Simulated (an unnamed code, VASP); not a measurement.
# CsBaSi in two plane-wave programs

Aim: how closely do two programs agree when they are given the same cell, functional and k mesh? The cell is generated by rule, not measured, and may not be a known phase. The cell is taken from a series of runs on this material, whose earlier steps may have relaxed, scaled, displaced or heated it; both programs get it as it stands.

Main program and level: unnamed code; plane waves, with VASP 6.6.1 beside it; PBEsol.

The structure was built from a prototype and need not be the compound's stable phase.

### 1. The structure

The structure is hexagonal, space group P-6m2 (No. 187). The conventional cell has a = 5.722 Å, b = 5.722 Å, c = 3.767 Å, α = 90.00°, β = 90.00°, γ = 120.00°. Nearest to Ba lie 2 Ba at 3.77 Å and 6 Si at 3.80 Å and 6 Cs at 3.80 Å. Cs has 3 Si at 3.30 Å and 2 Cs at 3.77 Å and 6 Ba at 3.80 Å nearest. Nearest to Si lie 3 Cs at 3.30 Å and 2 Si at 3.77 Å and 6 Ba at 3.80 Å. Farther neighbours are not listed.

As a file:

```xyz
3
Lattice="5.7218 0.0000 0.0000 -2.8609 4.9552 0.0000 0.0000 0.0000 3.7667" Properties=species:S:1:pos:R:3 pbc="T T T"
Ba    2.8609    1.6517    0.0000
Cs    0.0000    0.0000    1.8834
Si    0.0000    3.3035    1.8834
```

### 2. VASP: relaxation of cell and atoms, PBEsol

The relaxed volume is the usual yardstick between codes: in a stiff, nearly cubic crystal its relative difference is about their pressure difference at one cell divided by the bulk modulus.

Lines of VASP's logs that name or quote its potential files are left out.

File INCAR:

```
SYSTEM = CsBaSi
PREC = Accurate
ENCUT = 500
EDIFF = 1E-07
NELM = 120
ISMEAR = 0
SIGMA = 0.1
LREAL = .FALSE.
ALGO = Normal
GGA = PS
NBANDS = 17
LORBIT = 11
LWAVE = .FALSE.
LCHARG = .FALSE.
ISIF = 3
IBRION = 2
NSW = 80
EDIFFG = -0.005
LASPH = .TRUE.
GGA_COMPAT = .FALSE.
NELMIN = 4
KPAR = 2
```

File POSCAR:

```
CsBaSi
1.0
    5.7217660000      0.0000000000      0.0000000000
   -2.8608830000      4.9551950000      0.0000000000
    0.0000000000      0.0000000000      3.7667420000
Ba Cs Si
1 1 1
Direct
    0.6666667003      0.3333334006      0.0000000000
    0.0000000000      0.0000000000      0.5000000000
    0.3333332997      0.6666665994      0.5000000000
```

File KPOINTS:

```
Automatic mesh
0
Gamma
9 9 10
0 0 0
```

Potentials, in the order of the species: Ba_sv, Cs_sv and Si (PBE family, release 64).

Launch:

```
mpirun -np 2 vasp_std
```

Numbers of over 12 decimals in the logs are rounded to 6 here.

Output:

```text
[banner, memory and clock lines left out]
running    2 mpi-ranks, on    1 nodes
 distrk:  each k-point on    1 cores,    2 groups
 distr:  one band on    1 cores,    1 groups

 POSCAR found type information on POSCAR BaCsSi
 POSCAR found :  3 types and       3 ions
|                                                                             |
|               ----> ADVICE to this user running VASP <----                  |
|                                                                             |
|     You enforced a specific xc type in the INCAR file but a different       |
|     [... a line on the potential file left out ...]
|     I HOPE YOU KNOW WHAT YOU ARE DOING!                                     |
|                                                                             |

 LDA part: xc-table for (Slater+PW92), standard interpolation
 POSCAR, INCAR and KPOINTS ok, starting setup
 FFT: planning ... GRIDC
 FFT: planning ... GRID_SOFT
 FFT: planning ... GRID
 WAVECAR not read
 entering main loop
       N       E                     dE             d eps       ncg     rms          rms(c)
DAV:   1     0.135107757566E+03    0.13511E+03   -0.93514E+03  2448   0.108E+03
DAV:   2     0.836539416617E+00   -0.13427E+03   -0.13211E+03  3350   0.203E+02
DAV:   3    -0.825306847081E+01   -0.90896E+01   -0.90295E+01  3444   0.557E+01
DAV:   4    -0.843363507475E+01   -0.18057E+00   -0.18019E+00  3734   0.670E+00
DAV:   5    -0.843541899705E+01   -0.17839E-02   -0.17836E-02  3428   0.555E-01    0.381E+00
DAV:   6    -0.794401163072E+01    0.49141E+00   -0.11947E+00  2956   0.389E+00    0.236E+00
DAV:   7    -0.784688760044E+01    0.97124E-01   -0.37264E-01  3286   0.248E+00    0.897E-01
DAV:   8    -0.783160263470E+01    0.15285E-01   -0.46430E-02  3453   0.963E-01    0.256E-01
DAV:   9    -0.783071062084E+01    0.89201E-03   -0.31863E-03  3089   0.313E-01    0.733E-02
DAV:  10    -0.783067225701E+01    0.38364E-04   -0.81388E-04  3174   0.123E-01    0.246E-02
DAV:  11    -0.783067392163E+01   -0.16646E-05   -0.11265E-04  3105   0.464E-02    0.139E-02
DAV:  12    -0.783067419945E+01   -0.27782E-06   -0.15146E-05  3058   0.173E-02    0.371E-03
DAV:  13    -0.783067438465E+01   -0.18520E-06   -0.92042E-07  3168   0.567E-03    0.234E-03
DAV:  14    -0.783067418160E+01    0.20305E-06   -0.33055E-07  2440   0.225E-03    0.318E-04
DAV:  15    -0.783067415621E+01    0.25389E-07   -0.43563E-08  1500   0.105E-03
   1 F= -.78306742E+01 E0= -.78210116E+01  d E =-.783067E+01
[...]
2 F= -.78373013E+01 E0= -.78284572E+01  d E =-.662716E-02
[...]
3 F= -.78395685E+01 E0= -.78320077E+01  d E =-.889430E-02
[...]
4 F= -.78418374E+01 E0= -.78352979E+01  d E =-.226891E-02
[...]
5 F= -.78448803E+01 E0= -.78405582E+01  d E =-.531181E-02
[...]
6 F= -.78458292E+01 E0= -.78414750E+01  d E =-.948923E-03
 trial-energy change:   -0.000949  1 .order   -0.000939   -0.002305    0.000428
 step:   1.5304(harm=  1.5251)  dis= 0.00000  next Energy=    -7.845862 (dE=-0.982E-03)
 bond charge predicted
       N       E                     dE             d eps       ncg     rms          rms(c)
DAV:   1    -0.784642658908E+01   -0.59732E-03   -0.14245E-02  2453   0.722E-01    0.106E-01
DAV:   2    -0.784601005413E+01    0.41653E-03   -0.88488E-04  2999   0.182E-01    0.521E-02
DAV:   3    -0.784586246291E+01    0.14759E-03   -0.65605E-04  3124   0.144E-01    0.138E-02
DAV:   4    -0.784586341190E+01   -0.94899E-06   -0.34796E-05  3052   0.269E-02    0.984E-03
DAV:   5    -0.784586282514E+01    0.58677E-06   -0.52395E-06  2843   0.856E-03    0.486E-03
DAV:   6    -0.784586246999E+01    0.35514E-06   -0.48005E-07  2369   0.273E-03    0.296E-03
DAV:   7    -0.784586177244E+01    0.69755E-06   -0.27743E-07  2954   0.281E-03    0.809E-04
DAV:   8    -0.784586162107E+01    0.15137E-06   -0.20886E-08  1276   0.906E-04    0.168E-04
DAV:   9    -0.784586166452E+01   -0.43451E-07   -0.31889E-09  1258   0.278E-04
   7 F= -.78458617E+01 E0= -.78415137E+01  d E =-.981395E-03
 curvature:  -0.82 expect dE=-0.183E-05 dE for cont linesearch -0.394E-11
 trial: gam= 0.01248 g(F)=  0.122E-41 g(S)=  0.222E-05 ort = 0.812E-07 (trialstep = 0.175E+01)
 search vector abs. value=  0.244E-05
 reached required accuracy - stopping structural energy minimisation
```

From OUTCAR (step 2):

```text
ion  position               nearest neighbor table
   1  0.667  0.333  0.000-   3 3.80   3 3.80   3 3.80   3 3.80   2 3.80   2 3.80   2 3.80   2 3.80
                             2 3.80   2 3.80   3 3.80   3 3.80
   2  0.000  0.000  0.500-   1 3.80   1 3.80   1 3.80   1 3.80   1 3.80   1 3.80
   3  0.333  0.667  0.500-   1 3.80   1 3.80   1 3.80   1 3.80   1 3.80   1 3.80

  LATTYP: Found a hexagonal cell.
 ALAT       =     5.7217660000
 C/A-ratio  =     0.6583180787

 Subroutine GETGRP returns: Found 12 space group operations
 (whereof 12 operations were pure point group operations)

The static configuration has the point symmetry D_3h.

 Found     72 irreducible k-points:

   k-points           NKPTS =     72   k-points in BZ     NKDIM =     72   number of bands    NBANDS=     17

   dimension x,y,z NGX =    42 NGY =   42 NGZ =   28
   dimension x,y,z NGXF=    84 NGYF=   84 NGZF=   56

   ENCUT  =  500.0 eV  36.75 Ry    6.06 a.u.  10.43 10.43  6.87*2*pi/ulx,y,z

   NELECT =      23.0000    total number of electrons

 k-points in reciprocal lattice and weights: Automatic mesh
   0.00000000  0.00000000  0.00000000       0.001
   0.11111111 -0.00000000  0.00000000       0.007
   0.22222222  0.00000000  0.00000000       0.007
   0.33333333 -0.00000000  0.00000000       0.007
   0.44444444  0.00000000  0.00000000       0.007
   0.11111111  0.11111111  0.00000000       0.007
   0.22222222  0.11111111  0.00000000       0.015
   0.33333333  0.11111111  0.00000000       0.015
   0.44444444  0.11111111  0.00000000       0.007
[...]
0.33333333  0.22222222  0.50000000       0.015
   0.33333333  0.33333333  0.50000000       0.002

 average (electrostatic) potential at core
       1 -37.0958       2 -48.7665       3 -85.2398

 E-fermi :   3.6600

 k-point     1 :       0.0000    0.0000    0.0000
  band No.  band energies     occupation
    ...
      8      -5.5078      2.00000
      9      -3.3591      2.00000
     10       2.4315      2.00000
     11       2.4315      2.00000
     12       3.2107      2.00000
     13       4.2212      0.00000
     14       6.5522      0.00000
     15       6.5522      0.00000
     16       6.5951      0.00000
     17       7.6812      0.00000

 k-point     2 :       0.1111   -0.0000    0.0000
  band No.  band energies     occupation
    ...
      8      -5.5101      2.00000
      9      -3.2645      2.00000
     10       2.1652      2.00000
     11       2.4803      2.00000
     12       3.3241      2.00000
     13       4.4947      0.00000
     14       6.4554      0.00000
     15       6.5166      0.00000
     16       6.5384      0.00000
     17       7.6283      0.00000

 k-point     3 :       0.2222    0.0000    0.0000
  band No.  band energies     occupation
    ...
      8      -5.5158      2.00000
      9      -3.0514      2.00000
     10       1.8341      2.00000
     11       2.6135      2.00000
     12       3.4717      1.99225
     13       4.9386      0.00000
     14       6.0967      0.00000
     15       6.3150      0.00000
     16       6.5077      0.00000
     17       7.5089      0.00000

  Total        0.0050627      0.0050627     -0.0093286      0.0000000     -0.0000000      0.0000000
  in kB        0.0753404      0.0753404     -0.1388241      0.0000000     -0.0000000      0.0000000
  external PRESSURE =       0.0039522 kB  Pullay stress =       0.0000000 kB

  energy-cutoff  :      500.00
  volume of cell :      107.66
      direct lattice vectors                 reciprocal lattice vectors
     5.837790426 -0.000000000  0.000000000     0.171297687  0.098898760  0.000000000
    -2.918895213  5.055675118 -0.000000000     0.000000000  0.197797520 -0.000000000
    -0.000000000  0.000000000  3.647836967     0.000000000  0.000000000  0.274135058

 POSITION                                       TOTAL-FORCE (eV/Angst)
 -----------------------------------------------------------------------------------
      2.91890      1.68523     -0.00000         0.000000     -0.000000      0.000000
     -0.00000      0.00000      1.82392        -0.000000      0.000000      0.000000
     -0.00000      3.37045      1.82392        -0.000000      0.000000     -0.000000
 -----------------------------------------------------------------------------------
    total drift:                                0.000000     -0.000192      0.000000

  FREE ENERGIE OF THE ION-ELECTRON SYSTEM (eV)
  ---------------------------------------------------
  free  energy   TOTEN  =        -7.8458616645 eV

  energy  without entropy=       -7.8371657951  energy(sigma->0) =       -7.84151373

 reached required accuracy - stopping structural energy minimisation

 total charge
# of ion       s       p       d       tot
------------------------------------------
    1        2.031   5.530   0.414   7.975
    2        1.863   4.611   0.132   6.606
    3        0.836   0.708   0.000   1.545
--------------------------------------------------
tot          4.730  10.849   0.546  16.126

[... 3 further parts left out ...]
```

CONTCAR:

```
CsBaSi
   1.00000000000000
     5.8377904262688292   -0.0000000000000000    0.0000000000000000
    -2.9188952131344146    5.0556751180427471   -0.0000000000000000
    -0.0000000000000000    0.0000000000000000    3.6478369674790527
  Ba              Cs              Si
     1     1     1
Direct
     0.6666667002999986    0.3333334005999973    0.0000000000000000
     0.0000000000000000    0.0000000000000000    0.5000000000000000
     0.3333332997000014    0.6666665994000027    0.5000000000000000
```

Harder data sets than Ba_sv exist (the GW ones), and pressures, volumes and forces can shift noticeably with them. The run keeps the 12 symmetry operations of its start, so it cannot find a distortion of lower symmetry.

[end of part 1 of 2]

[Lines on the potential files, build, host, timing and source positions are cut from VASP's logs without a mark.]

[Logs are printed without paths, hosts, clocks, repeated set-up lines and the standing remarks that a program may print on its own settings, such as how far it seeks lower states.]

[Hosts, paths, dates, database ids (printed as entryN), source tags and the programs' standing remarks are cut or masked in the printed files.]

[VASP runs that did not converge can be left out without a line of their own.]
